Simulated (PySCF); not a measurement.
Gas-phase reaction: 2 SnF3 + 3 H2 → 2 SnH3F + 2 F2

Method: PySCF energies plus ideal-gas RRHO corrections (1 bar). † marks an energy on the PBE0/def2-TZVP geometry and frequencies. MP2 freezes the core. Open shells (unrestricted): SnF3 (multiplicity 2); the rest are closed-shell singlets. B3LYP is the form with VWN-RPA correlation. Sn: scalar-relativistic def2 core potential, no spin-orbit coupling. SnF3, SnH3F: computed as isolated molecules; such fragments, hydroxides, amides, oligomers or adducts are transient or little studied in the gas. MP2 isn't extrapolated to the basis-set limit; its ΔH°(298 K) is 1078.3 kJ in def2-SVP and 1119.0 kJ in def2-TZVPP. The harmonic model lacks anharmonicity and excited electronic states, which grow with temperature; levels with a mode under 35 cm⁻¹ are left out.

ΔH° and ΔS° at 298 K: B3LYP/def2-TZVP† 1086 kJ, -90 J/K; HF/def2-TZVP† 1162 kJ, -90 J/K; M06-2X/def2-TZVP† 1174 kJ, -90 J/K; MP2/def2-SVP† 1078 kJ, -90 J/K.

With the heat capacities included, give log10 K (1 bar) at 500, 600, 800, 1200, 2000 K from B3LYP/def2-TZVP†, HF/def2-TZVP†, M06-2X/def2-TZVP†, MP2/def2-SVP†.


```
T (K)  B3LYP/def2-TZVP†  HF/def2-TZVP†  M06-2X/def2-TZVP†  MP2/def2-SVP†
-----  ----------------  -------------  -----------------  -------------
500              -118.4         -126.3             -127.6         -117.6
600               -99.6         -106.3             -107.3          -99.0
800               -76.2          -81.2              -82.0          -75.8
1200              -52.8          -56.2              -56.7          -52.5
2000              -34.0          -36.0              -36.3          -33.8
```
